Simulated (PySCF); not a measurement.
Gas-phase reaction: 2 AlH₂Cl = AlCl₂ + AlH₃ + H

Energies from PySCF, thermal terms from the rigid-rotor harmonic-oscillator model, ideal gas at 1 bar. † marks an energy on the PBE0/def2-TZVP geometry and frequencies; other levels use their own. MP2 and CCSD(T) freeze the core. Open shells (unrestricted): AlCl₂ (multiplicity 2), H (multiplicity 2); the rest are closed-shell singlets. AlH₂Cl, AlH₃: computed as isolated molecules; such fragments, hydroxides, amides, oligomers or adducts are transient or little studied in the gas. MP2 isn't extrapolated to the basis-set limit; its ΔH°(298 K) is 336.2 kJ in def2-SVP and 341.9 kJ in def2-TZVPP. CCSD(T) isn't extrapolated to the basis-set limit; its ΔH°(298 K) is 350.0 kJ in def2-SVP and 355.9 kJ in def2-TZVPP. The harmonic model lacks anharmonicity and excited electronic states, which grow with temperature; levels with a mode under 35 cm⁻¹ are left out.

ΔH° and ΔS° at 298 K: CCSD(T)/def2-TZVPP† 356 kJ, 105 J/K; M06-2X/def2-TZVP† 341 kJ, 105 J/K; MP2/def2-SVP† 336 kJ, 105 J/K; PBE0/def2-QZVP† 337 kJ, 105 J/K; PBE0/def2-TZVP 337 kJ, 105 J/K.

**Question.** With the heat capacities included, give log10 K (1 bar) at 800, 1000, 1200, 1800, 2500 K from CCSD(T)/def2-TZVPP†, M06-2X/def2-TZVP†, MP2/def2-SVP†, PBE0/def2-QZVP†, PBE0/def2-TZVP.

**Answer.** 
| T (K) | CCSD(T)/def2-TZVPP† | M06-2X/def2-TZVP† | MP2/def2-SVP† | PBE0/def2-QZVP† | PBE0/def2-TZVP |
|---|---|---|---|---|---|
| 800 | -17.6 | -16.6 | -16.3 | -16.3 | -16.3 |
| 1000 | -12.9 | -12.1 | -11.8 | -11.9 | -11.9 |
| 1200 | -9.7 | -9.1 | -8.9 | -8.9 | -8.9 |
| 1800 | -4.5 | -4.1 | -3.9 | -4.0 | -4.0 |
| 2500 | -1.6 | -1.3 | -1.2 | -1.2 | -1.2 |
